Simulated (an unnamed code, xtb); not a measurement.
One start, two levels: [Al(Me)F2]+, ligands placed rigidly round Al1: trigonal pyramidal.

```xyz
7

Al     0.3358    -0.0492     1.2509
C     -0.0752     0.4963    -0.5980
H     -0.6792     1.4034    -0.6177
H     -0.6213    -0.2891    -1.1190
H      0.8352     0.7116    -1.1571
F     -1.0480    -0.9277     1.4378
F      1.2529    -1.3450     0.8032
```
Charge +1, spin multiplicity 2.

With GFN2-xTB (xtb) the first stationary point (not proven a minimum (small imaginary modes left: 14i cm⁻¹)) lies 1.92 eV below the start; the intended bonds are there, in a shape that is trigonal planar; point group C1.

Task: What does PBE0/def2-TZVP, unrestricted as run in the unnamed code give from the same start?

Result: The same connectivity: the first stationary point (very flat minimum (lowest mode 9 cm⁻¹; its symmetry is not resolved)) lies 2.26 eV below the start; the intended bonds are there, in a shape that is planar with angles of 106°, 106° and 147°; point group C1.
Distances (Å): Al1–C2 2.217, Al1–F6 1.603, Al1–F7 1.603, C2–H3 1.091, C2–H4 1.094, C2–H5 1.090; angles (°): C2–Al1–F6 106.2, C2–Al1–F7 106.4, F6–Al1–F7 147.4, Al1–C2–H3 97.3, Al1–C2–H4 93.2, Al1–C2–H5 98.7, H3–C2–H4 117.9, H3–C2–H5 119.7, H4–C2–H5 118.7. GFN2-xTB: This xTB method has no spin polarisation; the multiplicity only sets the occupations.
PBE0: <S²> = 0.75. Bonds are judged by distance (1.2 times the sum of covalent radii, 1.32 for bridging hydrogen, 1.5 where pieces are held stiffly; atoms across a flat four-ring of two O, N, S or halogen bridges, and doubly bridged s-block atoms, are not joined).
